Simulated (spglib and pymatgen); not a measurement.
LiTl: one structure

Space group Cmce (No. 64); a = 11.882 Å, b = 11.166 Å, c = 8.171 Å, α = 90.00°, β = 90.00°, γ = 90.00°

```tsv
atom	site	symmetry	x	y	z
Li	8e	.2.	0.2500	0.1496	0.2500
Li	8d	2..	0.1560	0.0000	0.0000
Li	8f	m..	0.0000	0.3174	0.3940
Tl	16g	1	0.1494	0.3587	0.0930
Tl	8f	m..	0.0000	0.0884	0.2396
```

Question: Which lines does a powder of this crystal give with Cu Kα radiation (λ = 1.54184 Å)?

Answer: Simulated powder pattern, Cu Kα, λ = 1.54184 Å (kinematic, ideal powder, no thermal factors, no anomalous dispersion; the 30 strongest lines at most, above 1 %, up to 2θ = 90°):

| 2θ (°) | I/Imax (%) | hkl |
|---|---|---|
| 15.37 | 58 | (111) |
| 21.85 | 13 | (220) |
| 24.38 | 55 | (112) |
| 24.44 | 97 | (221) |
| 26.25 | 62 | (311) |
| 26.48 | 41 | (202) |
| 27.38 | 39 | (131) |
| 32.06 | 52 | (040) |
| 32.49 | 58 | (312) |
| 33.43 | 13 | (132) |
| 33.94 | 23 | (041) |
| 34.85 | 60 | (331) |
| 35.97 | 83 | (421) |
| 36.71 | 100 | (023) |
| 37.43 | 33 | (402) |
| 45.82 | 23 | (600) |
| 47.00 | 12 | (152) |
| 50.09 | 15 | (442) |
| 50.96 | 14 | (314) |
| 52.07 | 28 | (352) |
| 54.52 | 18 | (404) |
| 56.46 | 14 | (443) |
| 57.02 | 15 | (640) |
| 58.53 | 12 | (460) |
| 59.56 | 19 | (712)+(171) |
| 60.10 | 35 | (623) |
| 61.06 | 12 | (731) |
| 64.67 | 14 | (444) |
| 66.84 | 12 | (335) |
| 86.05 | 12 | (681)+(664) |

Structure: Materials Project mp-1237690, relaxed with DFT. By spglib and pymatgen, symprec 0.01 Å.
